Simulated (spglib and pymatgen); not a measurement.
## Rb5Bi4: a form to analyse

```yaml
crystal:
  lattice:
    - [6.59548, -2.91277, 0.00000]
    - [6.59548, 2.91277, 0.00000]
    - [-4.49930, 0.00000, 11.18288]
  atoms:
    - { symbol: Rb, position: [0.40370, 0.40370, 0.11080] }
    - { symbol: Rb, position: [0.60200, 0.60200, 0.89440] }
    - { symbol: Rb, position: [0.75110, 0.75110, 0.33490] }
    - { symbol: Rb, position: [0.25870, 0.25870, 0.66860] }
    - { symbol: Rb, position: [0.50930, 0.50930, 0.50560] }
    - { symbol: Bi, position: [0.04930, 0.04930, 0.32520] }
    - { symbol: Bi, position: [0.95820, 0.95820, 0.67940] }
    - { symbol: Bi, position: [0.10830, 0.10830, 0.10930] }
    - { symbol: Bi, position: [0.89680, 0.89680, 0.89400] }
```

Problem. Give the reciprocal lattice vectors (with 2π) and the volume of the Brillouin zone.

Solution. rows in 1/Å:
```
 0.4763  -1.0786   0.1916
 0.4763   1.0786   0.1916
 0.0000   0.0000   0.5619
```

Zone volume 0.5773 Å⁻³.

Problem. Reduce the Γ-centred 6×6×4 Monkhorst–Pack mesh by symmetry and time reversal: how many points are left?

Solution. 47 of 144.

Coordinates from mp-1219596 of the Materials Project (computed, not measured). (spglib and pymatgen; tolerance 0.01 Å.)
